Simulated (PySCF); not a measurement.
3-hydroxypropanenitrile (C3H5NO), SMILES N#CCCO. Geometry: PBE0-D3(BJ)/def2-SVP. One conformer was computed; it need not be the lowest.

Computed equilibrium geometry at PBE0-D3(BJ)/def2-SVP (PySCF confirms it by a frequency run) as a Z-matrix (one conformer of several):
```
C
H 1 1.1016
H 1 1.1033 2 106.89
C 1 1.4554 2 109.31 3 -117.13
N 4 1.1573 3 150.77 1 -176.44
C 1 1.5348 2 109.03 3 118.95
O 6 1.3945 1 111.45 2 -55.44
H 7 0.9626 6 108.72 1 -73.23
H 6 1.1005 7 107.17 8 167.55
H 6 1.1064 9 106.75 7 121.08
```
Charge 0, spin multiplicity 1.
